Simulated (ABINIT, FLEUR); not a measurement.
An ABINIT input for a self-consistent single point of Zn₂SeS (P1, 4 atoms in the cell) (DFT, PBEsol, plane waves, PAW (JTH v2.0 PBE PAW, files made for PBE)):

```
# Zn2SeS, JTH v2.0 PBE PAW
pp_dirpath "./"
pseudos "Zn.GGA_PBE-JTH.xml, Se.GGA_PBE-JTH.xml, S.GGA_PBE-JTH.xml"
acell 3.9092900000 3.9092900000 5.5221200000 Angstrom
rprim
         1.0000000000    0.0000000000    0.0000000000
         0.0000000000    1.0000000000    0.0000000000
         0.0000000000    0.0000000000    1.0000000000
natom 4
ntypat 3
znucl 30 34 16
typat 1 1 2 3
xcart
         3.7722283875    7.3039718962    7.8922653519
         7.3425198057    3.7605192199    2.4521689669
         0.0006279364    7.3723800299    5.2353350377
         3.6595987539    3.7255911792    0.0731722845
ecut 30 Ha
pawecutdg 60 Ha
pawovlp -1
pawxcdev 0
ixc -116133
occopt 1
nband 20
kptopt 1
ngkpt 5 5 4
nshiftk 1
shiftk 0 0 0
nstep 60
toldfe 1.0e-09
diemac 6
prtwf 0
prtden 0
prtvol 1
```

Task: Translate this input to FLEUR.

Result: One input that does it (others would too):

Input of the input generator:

```
Zn2SeS FLAPW
&input film=f /
7.3874874417 0.0000000000 0.0000000000
0.0000000000 7.3874874417 0.0000000000
0.0000000000 0.0000000000 10.4352944273
1.0
1.0 1.0 1.0

4
30 0.5106240000 -0.0113050000 0.7563050000
30 -0.0060870000 0.5090390000 0.2349880000
34 0.0000850000 -0.0020450000 0.5016950000
16 0.4953780000 0.5043110000 0.0070120000

&comp jspins=1 /
&exco xctyp='PBEs' /
&kpt div1=5 div2=5 div3=4 gamma=t /
&end /
```

```xml
<?xml version="1.0" encoding="UTF-8" standalone="no"?>
<fleurInput fleurInputVersion="0.39">
   <comment>
      Zn2SeS FLAPW                                                                                        
   </comment>
   <calculationSetup>
      <cutoffs Kmax="4.1" Gmax="16.4" GmaxXC="16.4" numbands="0"/>
      <scfLoop itmax="100" minDistance="0.00001" maxIterBroyd="15" imix="Anderson" alpha="0.05" precondParam="0.0" spinf="2.0"/>
      <coreElectrons ctail="T" frcor="F" kcrel="0" coretail_lmax="0"/>
      <xcFunctional name="PBEs" relativisticCorrections="F"/>
      <magnetism jspins="1"/>
      <soc l_soc="F" theta="0.0" phi="0.0" spav="F"/>
      <expertModes spex="0" secvar="F"/>
      <geometryOptimization l_f="T" forcealpha="1.0" forcemix="BFGS" epsdisp="0.00001" epsforce="0.00001"/>
      <ldaU l_linMix="F" mixParam="0.05" spinf="1.0"/>
   </calculationSetup>
   <cell>
      <bzIntegration valenceElectrons="46.0" mode="hist" fermiSmearingEnergy="0.0001">
         <kPointListSelection listName="default-1"/>
         <!-- k-points included here -->
         <xi:include xmlns:xi="http://www.w3.org/2001/XInclude" href="kpts.xml"> </xi:include>
      </bzIntegration>
      <!-- symmetry operations included here -->
      <xi:include xmlns:xi="http://www.w3.org/2001/XInclude" href="sym.xml"> </xi:include>
      <bulkLattice scale="1.0">
         <bravaisMatrix>
            <row-1>    7.3874874417000003     0.0000000000000000     0.0000000000000000</row-1>
            <row-2>    0.0000000000000000     7.3874874417000003     0.0000000000000000</row-2>
            <row-3>    0.0000000000000000     0.0000000000000000    10.4352944273000006</row-3>
         </bravaisMatrix>
      </bulkLattice>
   </cell>
   <atomSpecies>
      <species name="Zinc (Zn)" element="Zn" atomicNumber="30">
         <mtSphere radius="2.48" gridPoints="857" logIncrement="0.015"/>
         <atomicCutoffs lmax="10" lnonsphr="8"/>
         <electronConfig flipSpins="F">
            <coreConfig>(1s1/2) (2s1/2) (2p1/2) (2p3/2) (3s1/2) (3p1/2) (3p3/2)</coreConfig>
            <valenceConfig>(4s1/2) (3d3/2) (3d5/2)</valenceConfig>
         </electronConfig>
         <energyParameters s="4" p="4" d="3" f="4"/>
      </species>
      <species name="Selenium (Se)" element="Se" atomicNumber="34">
         <mtSphere radius="1.71" gridPoints="593" logIncrement="0.021"/>
         <atomicCutoffs lmax="6" lnonsphr="4"/>
         <electronConfig flipSpins="F">
            <coreConfig>(1s1/2) (2s1/2) (2p1/2) (2p3/2) (3s1/2) (3p1/2) (3p3/2)</coreConfig>
            <valenceConfig>(4s1/2) (3d3/2) (3d5/2) (4p1/2) (4p3/2)</valenceConfig>
            <stateOccupation state="(4p1/2)" spinUp="0.6666666666667" spinDown="0.6666666666667"/>
            <stateOccupation state="(4p3/2)" spinUp="1.3333333333333" spinDown="1.3333333333333"/>
         </electronConfig>
         <energyParameters s="4" p="4" d="3" f="4"/>
      </species>
      <species name="Sulfur (S)" element="S" atomicNumber="16">
         <mtSphere radius="1.62" gridPoints="559" logIncrement="0.02"/>
         <atomicCutoffs lmax="6" lnonsphr="4"/>
         <electronConfig flipSpins="F">
            <coreConfig>(1s1/2) (2s1/2) (2p1/2) (2p3/2)</coreConfig>
            <valenceConfig>(3s1/2) (3p1/2) (3p3/2)</valenceConfig>
            <stateOccupation state="(3p1/2)" spinUp="0.6666666666667" spinDown="0.6666666666667"/>
            <stateOccupation state="(3p3/2)" spinUp="1.3333333333333" spinDown="1.3333333333333"/>
         </electronConfig>
         <energyParameters s="3" p="3" d="3" f="4"/>
      </species>
   </atomSpecies>
   <atomGroups>
      <atomGroup species="Zinc (Zn)">
         <relPos label="                   1">-.4893760000 -.0113050000 -.2436950000</relPos>
         <force calculate="T" relaxXYZ="TTT"/>
      </atomGroup>
      <atomGroup species="Zinc (Zn)">
         <relPos label="                   2">-.0060870000 -.4909610000 .2349880000</relPos>
         <force calculate="T" relaxXYZ="TTT"/>
      </atomGroup>
      <atomGroup species="Selenium (Se)">
         <relPos label="                   3">.0000850000 -.0020450000 -.4983050000</relPos>
         <force calculate="T" relaxXYZ="TTT"/>
      </atomGroup>
      <atomGroup species="Sulfur (S)">
         <relPos label="                   4">.4953780000 -.4956890000 .0070120000</relPos>
         <force calculate="T" relaxXYZ="TTT"/>
      </atomGroup>
   </atomGroups>
   <output dos="F" band="F" slice="F">
      <checks vchk="F" cdinf="F"/>
      <bandDOS minEnergy="-.5*Htr" maxEnergy="0.5*Htr" sigma="0.015" storeEVData="T"/>
      <vacuumDOS vacdos="F" integ="F" star="F" nstars="0" locx1="0.0" locy1="0.0" locx2="0.0" locy2="0.0" nstm="0" tworkf="0.0"/>
      <unfoldingBand unfoldBand="F" supercellX="1" supercellY="1" supercellZ="1"/>
      <plotting iplot="0" polar="F">
         <plot TwoD="T" vec1="  1.0  0.0  0.0" vec2="  0.0  1.0  0.0" vec3="  0.0  0.0  1.0" zero="  0.0  0.0  0.0" file="plot"/>
      </plotting>
      <chargeDensitySlicing numkpt="0" minEigenval="0.0" maxEigenval="0.0" nnne="0" pallst="F"/>
      <specialOutput eonly="F"/>
      <magneticCircularDichroism mcd="F" energyLo="-10.0" energyUp="0.0"/>
   </output>
  <!-- We include the file relax.xml here to enable relaxations (see documentation) -->
  <xi:include xmlns:xi="http://www.w3.org/2001/XInclude" href="relax.xml"> <xi:fallback/> </xi:include>
</fleurInput>
```

Basis, cutoffs, solver keys and any potentials are the target program's own. This input uses DFT, PBEsol, all-electron FLAPW (FLEUR), scalar-relativistic valence.

The starting cell comes from a database of computed structures (which also holds hypothetical and non-ambient phases and stackings), without a prior relaxation at this level. Its atoms were displaced at random from the sites of space group no. 115.
